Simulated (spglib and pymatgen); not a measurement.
Space group Pnma (No. 62); a = 5.902 Å, b = 5.316 Å, c = 6.385 Å, α = 90.00°, β = 90.00°, γ = 90.00°

```json
[
 {"atom": "Tb", "site": "4c", "symmetry": ".m.", "x": "0.0094", "y": "0.2500", "z": "0.6641"},
 {"atom": "B", "site": "8d", "symmetry": "1", "x": "0.3638", "y": "0.0827", "z": "0.4598"},
 {"atom": "Os", "site": "4c", "symmetry": ".m.", "x": "0.1765", "y": "0.2500", "z": "0.1806"}
]
```

All Tb atoms are moved by 0.15 Å along [100], the rest is kept.

Question: Give the symmetry of the changed crystal and its independent sites.

Answer: Orthorhombic, point group mm2 (order 4, from 8), Pearson symbol oP16. Sites in one of the equivalent settings:

Space group Pmc2₁ (No. 26); a = 5.3162 Å, b = 6.3845 Å, c = 5.9024 Å, α = 90.00°, β = 90.00°, γ = 90.00°

| atom | site | symmetry | x | y | z |
|---|---|---|---|---|---|
| Tb | 2b | m.. | 0.5000 | 0.5859 | 0.4652 |
| Tb | 2a | m.. | 0.0000 | 0.0859 | 0.9840 |
| B | 4c | 1 | 0.3327 | 0.2098 | 0.6362 |
| B | 4c | 1 | 0.1673 | 0.2902 | 0.3638 |
| Os | 2b | m.. | 0.5000 | 0.0694 | 0.3235 |
| Os | 2a | m.. | 0.0000 | 0.5694 | 0.1765 |

Coordinates from mp-1189495 of the Materials Project (computed, not measured). Analysis: spglib and pymatgen, 0.01 Å.
